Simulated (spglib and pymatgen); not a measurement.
Space group Fd-3m, origin choice 1 (No. 227); a = b = c = 11.1738 Å, α = β = γ = 90.00°

```csv
atom,site,symmetry,x,y,z
La,16d,.-3m,0.6250,0.6250,0.6250
Bi,16c,.-3m,0.1250,0.1250,0.1250
O,48f,2.mm,0.0000,0.0000,0.2169
O,8b,-43m,0.5000,0.5000,0.5000
```

Question: What layers does a cut along (110) meet, and what is the surface unit cell?

Answer: Surface mesh 7.901 Å × 11.174 Å, angle 90.0°, area 88.29 Å². The stacking repeats (up to a lateral shift) every 3.951 Å. Layers (atoms within 0.1 Å grouped), per mesh:

| layer | height (Å) | atoms | gap to next (Å) |
|---|---|---|---|
| 1 | 0.00 | O4 | 0.26 |
| 2 | 0.26 | Bi2 La2 | 0.26 |
| 3 | 0.52 | O4 | 1.71 |
| 4 | 2.24 | O6 Bi2 La2 | 1.71 |

Structure: Materials Project mp-770462, relaxed with DFT. By spglib and pymatgen, symprec 0.01 Å.
